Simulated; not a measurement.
Input and output of a relaxation of cell and atoms for CaF2 (Fm-3m, 3 atoms in the cell).

Computed with PBE (plane waves, PAW).

```
CaF2
1.0
    0.00000     2.76522     2.76522
    2.76522     0.00000     2.76522
    2.76522     2.76522     0.00000
Ca F
1 2
Cartesian
  0.00000   0.00000   0.00000
  1.38261   1.38261   1.38261
  4.14783   4.14783   4.14783
```

Reference input (self-consistent single point, DFT, PBE, plane waves, default PAW files): kpoints.mp_grid.grid = 8 8 8; hamiltonian.xc = pbe; hamiltonian.pseudopotentials = {kind: paw} (the program's default PAW files); scf.occupations.method = fermi_dirac; scf.occupations.width = 0.01 eV. This run's input differs from it in these lines:

```diff
@@ -20,2 +20,4 @@
     width: 0.01
+relax:
+  cell: {}
 output:
```

Log, with long lists cut:

```
   [... SCF lines of the steps left out ...]
relax step   1: F+E_penalty+E_count = -3439.80978223 eV  Δ(F+E_penalty+E_count) = +0.000e0 eV  max|allowed force component| = 3.469e-18 eV/Å  Δτ_max = 0.0000 Å  P = -0.800 GPa  Ω = 42.288 Å³  (7 SCF iters, dr2 threshold 1.00e-7 eV, accepted)
relax step   2: F+E_penalty+E_count = -3439.81210428 eV  Δ(F+E_penalty+E_count) = -2.322e-3 eV  max|allowed force component| = 1.388e-17 eV/Å  Δτ_max = 0.0000 Å  P = -0.052 GPa  Ω = 41.907 Å³  energy of the carried Pulay correction = +1.304e-3 eV  [...]
   [... lines left out ...]
relax step   5: F+E_penalty+E_count = -3439.81084456 eV  Δ(F+E_penalty+E_count) = -1.304e-4 eV  max|allowed force component| = 2.120e-17 eV/Å  Δτ_max = 0.0000 Å  P = -0.002 GPa  Ω = 41.846 Å³  energy of the carried Pulay correction = +1.225e-4 eV  [...]
relax step   6: F+E_penalty+E_count = -3439.81077889 eV  Δ(F+E_penalty+E_count) = +6.567e-5 eV  max|allowed force component| = 1.850e-17 eV/Å  Δτ_max = 0.0000 Å  P = -0.005 GPa  Ω = 41.846 Å³  stress off target by 4.87e-3 GPa  SCF on the basis [...]
basis re-selected at this cell: Δ(F+E_penalty+E_count) = +6.567e-5 eV, ΔP = -0.003 GPa vs the last step
the relaxation is at rest under the 48 symmetry operations that the run kept from its start: a minimum is not shown …
Stability not checked: this state was not tested for a lower state beside it, because too few of the mixer's solves of this state at the end of the SCF gave a …
Free energy (F): -3439.810779 eV
Internal energy: -3439.810779 eV  (E = F + TS)
   [... lines left out ...]
Fermi energy:    6.648709 eV
  cell:  # Å, volume = 41.8461 Å³
   [... lines left out ...]
    - [2.755549669649007, -9.553822561679232e-36, 2.755549669649007]
    - [2.755549669649007, 2.755549669649007, -1.5445346474714757e-34]
  atoms:
    - { symbol: Ca, position: [-1.0829664232360388e-35, 2.112275752229399e-35, 9.469343533250223e-36] }
    - { symbol: F, position: [0.25, 0.25, 0.25] }
    - { symbol: F, position: [0.7499999999999999, 0.7499999999999999, 0.7499999999999999] }
```

The run converged. 

Summary of the result:
| Property | Result |
|---|---|
| Free energy E − TS (on the zero of these files) | -3439.8108 eV |
| Top of the valence band (on the code's own zero) | 3.07 eV |
| Gap on the k-point mesh | 7.14 eV |
| Pressure | 0.00 GPa |
| Final cell | a = b = c = 3.897 Å, α = β = γ = 60.00° |
| Final volume per atom | 13.95 Å³ |
| Relaxation steps | 6 |

The starting cell has typed, rounded lattice constants, without a prior relaxation at this level. Its lattice was rescaled by a random factor within 2.5 % of one. The relaxation keeps the symmetry of its start, so its end need not be a minimum. The program's pressure includes its estimate of the finite-basis (Pulay) stress. Without the estimate this run gives -0.56 GPa.

Keys are those of the program.
